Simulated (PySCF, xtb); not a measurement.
2,3-dichlorobuta-1,3-diene (C4H4Cl2), SMILES C=C(C(Cl)=C)Cl.

GFN2-xTB in xtb at its own geometry gives an orbital gap of 3.47 eV and a dipole moment of 0.00 D.

Geometry: B3LYP-D3(BJ)/def2-SVP. Other conformers were not sampled.

Q: What does PBE/def2-TZVP (PySCF) give? (An estimate is asked for; the answer gives what the named calculation found.)

A: gap 3.75 eV (levels -6.27 and -2.51 eV), dipole 0.00 D.
